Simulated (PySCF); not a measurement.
Gas-phase reaction: SnF3 + CF2 → SnF2 + CF3

Computed with PySCF and rigid-rotor harmonic-oscillator thermochemistry at 1 bar. † marks an energy on the PBE0/def2-TZVP geometry and frequencies. MP2 and CCSD(T) freeze the core. Open shells (unrestricted): SnF3 (multiplicity 2), CF3 (multiplicity 2); the rest are closed-shell singlets. B3LYP is the form with VWN-RPA correlation. Sn: scalar-relativistic def2 core potential, no spin-orbit coupling. SnF3: computed as isolated molecules; such fragments, hydroxides, amides, oligomers or adducts are transient or little studied in the gas. MP2 isn't extrapolated to the basis-set limit; its ΔH°(298 K) is -116.9 kJ in def2-SVP and -118.9 kJ in def2-TZVPP. CCSD(T) isn't extrapolated to the basis-set limit; its ΔH°(298 K) is -119.5 kJ in def2-SVP and -101.1 kJ in def2-TZVPP. The harmonic model lacks anharmonicity and excited electronic states, which grow with temperature; levels with a mode under 35 cm⁻¹ are left out.

ΔH° and ΔS° at 298 K: B3LYP/def2-TZVP† -120 kJ, -10 J/K; CCSD(T)/def2-SVP† -120 kJ, -10 J/K; M06-2X/def2-TZVP† -88 kJ, -10 J/K; MP2/def2-SVP† -117 kJ, -10 J/K; PBE0/def2-QZVP† -126 kJ, -10 J/K; PBE0/def2-SVP† -164 kJ, -10 J/K.

With the heat capacities included, give log10 K (1 bar) at 600, 800, 1200, 1800, 2000 K from B3LYP/def2-TZVP†, CCSD(T)/def2-SVP†, M06-2X/def2-TZVP†, MP2/def2-SVP†, PBE0/def2-QZVP†, PBE0/def2-SVP†.


```csv
T (K),B3LYP/def2-TZVP†,CCSD(T)/def2-SVP†,M06-2X/def2-TZVP†,MP2/def2-SVP†,PBE0/def2-QZVP†,PBE0/def2-SVP†
600,9.8,9.8,7.0,9.6,10.3,13.6
800,7.1,7.1,5.1,7.0,7.5,10.0
1200,4.5,4.5,3.1,4.4,4.7,6.4
1800,2.7,2.7,1.8,2.6,2.9,4.0
2000,2.3,2.3,1.5,2.3,2.5,3.5
```
